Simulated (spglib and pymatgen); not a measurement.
**YZnSi: one structure**

The cell below is in an arbitrary setting: basis, origin, orientation and order of atoms are not standard.

```xyz
6
Lattice="4.0818 0.0000 4.0715 2.0409 3.5349 0.0000 -2.0409 3.5349 4.0715" Properties=species:S:1:pos:R:3 pbc="T T T"
Si    -0.0081     2.2787     1.4357
Si     2.0328     5.8136     5.5072
Y     -0.0081     4.6353     3.4715
Y      2.0328     1.1004     3.4715
Zn     2.0328     3.4570     1.4357
Zn     2.0328     3.4570     5.5072
```

Problem. What is the symmetry of this crystal? Give space group, standard cell and sites.

Solution. Hexagonal, point group -6m2, Pearson symbol hP3; the primitive cell holds 3 atoms. Sites, in one of the equivalent choices of origin:

Space group P-6m2 (No. 187); a = 4.0818 Å, b = 4.0818 Å, c = 4.0715 Å, α = 90.00°, β = 90.00°, γ = 120.00°

```tsv
atom	site	symmetry	x	y	z
Y	1a	-6m2	0.0000	0.0000	0.0000
Zn	1d	-6m2	0.3333	0.6667	0.5000
Si	1f	-6m2	0.6667	0.3333	0.5000
```

Coordinates from mp-1215676 of the Materials Project (computed, not measured). By spglib and pymatgen, symprec 0.01 Å.
